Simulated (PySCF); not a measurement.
Gas-phase reaction: BH2F + F2 ⇌ BF + 2 HF

Method: PySCF energies plus ideal-gas RRHO corrections (1 bar). † marks an energy on the PBE0/def2-TZVP geometry and frequencies; other levels use their own. CCSD(T) freezes the core. 6-31G* has spherical d functions here. All species are closed-shell singlets. B3LYP is the form with VWN-RPA correlation. BH2F: computed as isolated molecules; such fragments, hydroxides, amides, oligomers or adducts are transient or little studied in the gas. CCSD(T) isn't extrapolated to the basis-set limit; its ΔH°(298 K) is -304.6 kJ in def2-SVP and -343.8 kJ in def2-TZVPP. The harmonic model lacks anharmonicity and excited electronic states, which grow with temperature; levels with a mode under 35 cm⁻¹ are left out.

ΔH° and ΔS° at 298 K: B3LYP/6-31G* -193 kJ, 124 J/K; BLYP/def2-TZVP† -283 kJ, 123 J/K; CCSD(T)/def2-SVP† -305 kJ, 123 J/K.

**Question.** With the heat capacities included, give log10 K (1 bar) at 600, 800, 1000, 1400, 2500 K from B3LYP/6-31G*, BLYP/def2-TZVP†, CCSD(T)/def2-SVP†.

**Answer.** 
```tsv
T (K)	B3LYP/6-31G*	BLYP/def2-TZVP†	CCSD(T)/def2-SVP†
600	23.4	31.2	33.1
800	19.3	25.1	26.6
1000	16.8	21.5	22.6
1400	14.0	17.3	18.1
2500	10.7	12.6	13.0
```
